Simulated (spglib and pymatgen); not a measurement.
Film: Sr2FeH6, Fm-3m (No. 225), a = b = c = 7.4153 Å, α = β = γ = 90.00°.

Substrate: MgO, Fm-3m (No. 225), a = b = c = 4.1940 Å, α = β = γ = 90.00°; face (110).

Problem. Find a small coincidence cell for low-index faces of Sr2FeH6 on MgO (110), and its misfit.

Solution. Several could match; the one computed here: lattice matching after Zur and McGill, cells up to 250 Å², about 3 % in length and 1 % in angle, strain as put on the film; geometry alone, chemistry at the interface ignored.

| film face | film meshes | substrate meshes | area (Å²) | side 1 (Å) | side 2 (Å) | angle (°) | strain 1 (%) | strain 2 (%) |
|---|---|---|---|---|---|---|---|---|
| (001) | 7 | 15 | 186.6 | 5.14 | 36.32 | 90.0 | -2.0 | -1.0 |
| (110) | 1 | 3 | 37.3 | 5.14 | 7.26 | 90.0 | -2.0 | -2.0 |
| (111) | 8 | 15 | 186.6 | 5.14 | 36.32 | 90.0 | -2.0 | -0.0 |
| (211) | none | – | – | – | – | – | – | – |

MgO: Structure: Materials Project mp-1265, relaxed with DFT.

The structure is the DFT-relaxed one (GGA, GGA+U or r2SCAN) of Materials Project entry mp-1078746. (spglib and pymatgen; tolerance 0.01 Å.)
